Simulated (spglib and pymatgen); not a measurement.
The cell below is in an arbitrary setting: basis, origin, orientation and order of atoms are not standard.

```
CELL_PARAMETERS angstrom
      1.95765     1.95765    21.90624
     -3.91530     3.91530     0.00000
      1.95765    -1.95765    21.90624
ATOMIC_POSITIONS crystal
  Ba 0.50802 0.85465 0.83803
  Ba 0.50802 0.16405 0.45683
  Ca 0.50802 0.93525 0.99923
  Ca 0.50802 0.08345 0.29563
  Ca 0.50802 0.00935 0.14743
  Cu 0.50802 0.40055 0.92983
  Cu 0.50802 0.61815 0.36503
  Cu 0.50802 0.47215 0.07303
  Cu 0.50802 0.54655 0.22183
  O  0.00802 0.61895 0.86663
  O  0.00802 0.89975 0.42823
  O  0.00802 0.97255 0.57383
  O  0.00802 0.75935 0.14743
  O  0.00802 0.04615 0.72103
  O  0.00802 0.25935 0.14743
  O  0.50802 0.68525 0.49923
  O  0.00802 0.11895 0.86663
  O  0.50802 0.33345 0.79563
  O  0.00802 0.54615 0.72103
  O  0.00802 0.47255 0.57383
  O  0.00802 0.39975 0.42823
  Tl 0.50802 0.73315 0.59503
  Tl 0.50802 0.28555 0.69983
```

Task: Reduce this cell to its standard setting and name the space group.

Result: Tetragonal, point group 4/mmm, Pearson symbol tI46; the primitive cell holds 23 atoms. Sites, in one of the equivalent choices of origin:

Space group I4/mmm (No. 139); a = b = 3.915 Å, c = 43.812 Å, α = β = γ = 90.00°

| atom | site | symmetry | x | y | z |
|---|---|---|---|---|---|
| Ba | 4e | 4mm | 0.0000 | 0.0000 | 0.1547 |
| Ca | 4e | 4mm | 0.0000 | 0.0000 | 0.0741 |
| Ca | 2a | 4/mmm | 0.0000 | 0.0000 | 0.0000 |
| Tl | 4e | 4mm | 0.0000 | 0.0000 | 0.2762 |
| Cu | 4e | 4mm | 0.0000 | 0.0000 | 0.3912 |
| Cu | 4e | 4mm | 0.0000 | 0.0000 | 0.4628 |
| O | 8g | 2mm. | 0.0000 | 0.5000 | 0.0368 |
| O | 4e | 4mm | 0.0000 | 0.0000 | 0.3241 |
| O | 8g | 2mm. | 0.0000 | 0.5000 | 0.1096 |
| O | 4d | -4m2 | 0.0000 | 0.5000 | 0.2500 |

The structure is the DFT-relaxed one (GGA, GGA+U or r2SCAN) of Materials Project entry mp-556574. By spglib and pymatgen, symprec 0.01 Å.
